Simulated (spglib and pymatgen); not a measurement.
Space group R-3m, hexagonal axes (No. 166); a = b = 3.333 Å, c = 24.916 Å, α = β = 90.00°, γ = 120.00°

```json
[
 {"atom": "Al", "site": "6c", "symmetry": "3m", "x": "0.0000", "y": "0.0000", "z": "0.1301"},
 {"atom": "Al", "site": "6c", "symmetry": "3m", "x": "0.0000", "y": "0.0000", "z": "0.2935"},
 {"atom": "C", "site": "6c", "symmetry": "3m", "x": "0.0000", "y": "0.0000", "z": "0.2167"},
 {"atom": "C", "site": "3a", "symmetry": "-3m", "x": "0.0000", "y": "0.0000", "z": "0.0000"}
]
```

In the conventional cell, repeated periodically, the C atom at (0.0000, 0.0000, 0.0000) of the first cell is replaced by Sc; no atom relaxes.

Problem. Give the symmetry of the changed crystal and its independent sites.

Solution. Trigonal, point group -3m (order 12, from 12), Pearson symbol hP21. Geometry alone; nothing is said of energy. Sites in one of the equivalent settings:

Space group P-3m1 (No. 164); a = 3.333 Å, b = 3.333 Å, c = 24.916 Å, α = 90.00°, β = 90.00°, γ = 120.00°

```
atom  site  symmetry       x       y       z
----  ----  --------  ------  ------  ------
Al      2c       3m.  0.0000  0.0000  0.1301
Al      2d       3m.  0.6667  0.3333  0.2032
Al      2c       3m.  0.0000  0.0000  0.2935
Al      2d       3m.  0.6667  0.3333  0.0398
C       2c       3m.  0.0000  0.0000  0.2167
C       2d       3m.  0.6667  0.3333  0.1166
Sc      1a      -3m.  0.0000  0.0000  0.0000
C       2d       3m.  0.6667  0.3333  0.3333
Al      2d       3m.  0.6667  0.3333  0.4635
Al      2d       3m.  0.3333  0.6667  0.3732
C       2d       3m.  0.3333  0.6667  0.4499
```

Coordinates from mp-1591 of the Materials Project (computed, not measured). By spglib and pymatgen, symprec 0.01 Å.
